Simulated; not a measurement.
Subject: the energy of one form of BaBiO3 over another. The value is E(A) − E(B), in meV per atom.

A: BaBiO3 (C2/m), 10 atoms in the cell; this is a cell whose start was taken from, or built on, an entry of a structure database, and that this text hasn't matched to a measured one, k-point mesh 8×8×8 on the run's own vectors.
```
CELL_PARAMETERS angstrom
     -5.36812    -3.10744    -0.00572
      5.36812    -3.10744     0.00572
      1.74945     3.10744     5.11386
ATOMIC_POSITIONS crystal
  Ba 0.50906 0.75121 0.26027
  Ba 0.49094 0.24879 0.73973
  Bi 0.00000 0.00000 0.00000
  Bi 0.00000 0.50000 0.50000
  O  0.00392 0.78800 0.30511
  O  0.99608 0.21200 0.69489
  O  0.48289 0.69882 0.69489
  O  0.51711 0.30118 0.30511
  O  0.07955 0.74026 0.81981
  O  0.92045 0.25974 0.18019
```

B: BaBiO3 (cubic perovskite, Pm-3m), 5 atoms in the cell; this is a cell whose start was taken from, or built on, an entry of a structure database, and that this text hasn't matched to a measured one; metallic (partly filled levels) with PBE, k-point mesh 8×8×8 on the run's own vectors.
```
BaBiO3
1.0
    4.41333     0.00000     0.00000
    0.00000     4.41333     0.00000
    0.00000     0.00000     4.41333
Ba Bi O
1 1 3
Direct
  0.50000   0.50000   0.50000
  0.00000   0.00000   0.00000
  0.00000   0.50000   0.00000
  0.50000   0.00000   0.00000
  0.00000   0.00000   0.50000
```

All numbers come from an electronic-structure code, plane waves with PAW, the program's default PAW set, cutoff 420 eV. The structures are at rest with PBE; other levels are single points on them. Neutral cells; Fermi-Dirac smearing of at most 0.05 eV in the solids, energies taken to zero width. The lattices are those relaxed with PBE, so at other levels the solids can be strained, which adds to the spread. The PAW files were made for PBE and serve at the other functionals too. Space groups of crystals are read within 0.01 Å. Static lattices, no vibrational contributions. Cells are local rest points, mostly with their start's symmetry. Spin-orbit coupling is left out. No phonons were computed, so the higher form may be unstable once its symmetry is let go.

Levels: LDA, PBEsol.

Task: Do the levels agree on which is lower?

Result: BaBiO3 (C2/m) (A): LDA (-34), PBEsol (-32) (values in meV/atom; within 4 meV/atom of zero counts as too close to call). The levels shown span only 2 meV/atom, too little to tell them apart.
